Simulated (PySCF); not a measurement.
Gas-phase reaction: SbH₃ + C₃H₆ (propylene) → Sb(CH₃)₃

Energies from PySCF, thermal terms from the rigid-rotor harmonic-oscillator model, ideal gas at 1 bar. † marks an energy on the PBE0/def2-TZVP geometry and frequencies. MP2 and CCSD(T) freeze the core. All species are closed-shell singlets. Sb: scalar-relativistic def2 core potential, no spin-orbit coupling. MP2 isn't extrapolated to the basis-set limit; its ΔH°(298 K) is -111.4 kJ in def2-SVP and -156.2 kJ in def2-TZVPP. CCSD(T) isn't extrapolated to the basis-set limit. The harmonic model lacks anharmonicity and excited electronic states, which grow with temperature; levels with a mode under 35 cm⁻¹ are left out. Internal rotation in C₃H₆ (propylene) is treated as a harmonic vibration of one conformer, which makes the entropy rough. Soft modes under 120 cm⁻¹ make the harmonic entropy rough for Sb(CH₃)₃.

ΔH° and ΔS° at 298 K: CCSD(T)/def2-SVP† -87 kJ, -140 J/K; HF/def2-TZVP† -83 kJ, -140 J/K; MP2/def2-TZVPP† -156 kJ, -140 J/K.

Problem. With the heat capacities included, give log10 K (1 bar) at 500, 800, 1400, 1800, 2500 K from CCSD(T)/def2-SVP†, HF/def2-TZVP†, MP2/def2-TZVPP†.

Solution. 
```json
[
 {"T (K)": "500", "CCSD(T)/def2-SVP†": "1.9", "HF/def2-TZVP†": "1.5", "MP2/def2-TZVPP†": "9.1"},
 {"T (K)": "800", "CCSD(T)/def2-SVP†": "-1.3", "HF/def2-TZVP†": "-1.6", "MP2/def2-TZVPP†": "3.2"},
 {"T (K)": "1400", "CCSD(T)/def2-SVP†": "-3.5", "HF/def2-TZVP†": "-3.6", "MP2/def2-TZVPP†": "-0.9"},
 {"T (K)": "1800", "CCSD(T)/def2-SVP†": "-4.1", "HF/def2-TZVP†": "-4.2", "MP2/def2-TZVPP†": "-2.1"},
 {"T (K)": "2500", "CCSD(T)/def2-SVP†": "-4.6", "HF/def2-TZVP†": "-4.7", "MP2/def2-TZVPP†": "-3.2"}
]
```
